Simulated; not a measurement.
One composition, many first guesses: [Al(Me)2(OSiH3)]+. Multiplicity 2 throughout.

Start A:

```xyz
14

Al     0.0954     0.4994     0.2844
C      1.6203     1.6581    -0.2751
H      2.5876     1.1944    -0.0558
H      1.6075     2.6236     0.2369
H      1.6130     1.8549    -1.3507
C     -1.1527     0.7774     1.8170
H     -1.7976    -0.0951     1.9593
H     -1.8071     1.6404     1.6727
H     -0.6250     0.9513     2.7588
O     -0.1706    -0.8956    -0.6243
Si    -0.4375    -2.2759    -1.4422
H     -1.6797    -2.8560    -0.9256
H      0.7067    -3.1545    -1.1990
H     -0.5603    -1.9223    -2.8566
```
Charge +1, spin multiplicity 2.

Calculation: PBE0/def2-TZVP, unrestricted.

```
                                                          start                                                                                                            first stationary point  final structure  point group; torsions C2-Al1-C6-H7, C6-Al1-C2-H3 (°)  ΔE (kcal/mol)
-  ------------------------------------------------------------  --------------------------------------------------------------------------------------------------------------------------------  ---------------  ----------------------------------------------------  -------------
A           reference geometry (rough parent molecule geometry)                                                                                                                 very flat minimum       same bonds                                         C1; -179, 120            0.0
B   torsions set: C2-Al1-C6-H7 = 90 deg, C6-Al1-C2-H3 = 180 deg                                                                                                                 very flat minimum       same bonds                                         C1; 121, -179            0.0
C  torsions set: C2-Al1-C6-H7 = 180 deg, C6-Al1-C2-H3 = 180 deg  first-order saddle (C1; mode on H; against the end: another conformation, H–C–Al–O torsions 0/119° against 0/58/60/118/119/179°)       same bonds                                        Cs; -122, -179            0.0
D   torsions set: C2-Al1-C6-H7 = 60 deg, C6-Al1-C2-H3 = 120 deg                                                                                                                 very flat minimum       same bonds                                           C1; 60, 122            0.0
E   torsions set: C2-Al1-C6-H7 = 60 deg, C6-Al1-C2-H3 = 180 deg                                                                                                                 very flat minimum       same bonds                                            C1; 3, 179            0.0
```

A symmetric start tends to keep its symmetry and may stop on a saddle point; such points were followed down their imaginary modes. ΔE is the electronic energy of the final structure above the lowest one found. Bonds are judged by distance (1.2 times the sum of covalent radii, 1.32 for bridging hydrogen, 1.5 where pieces are held stiffly; atoms across a flat four-ring of two O, N, S or halogen bridges, and doubly bridged s-block atoms, are not joined). An optimiser finds the nearest stationary point, so a lower structure may exist.
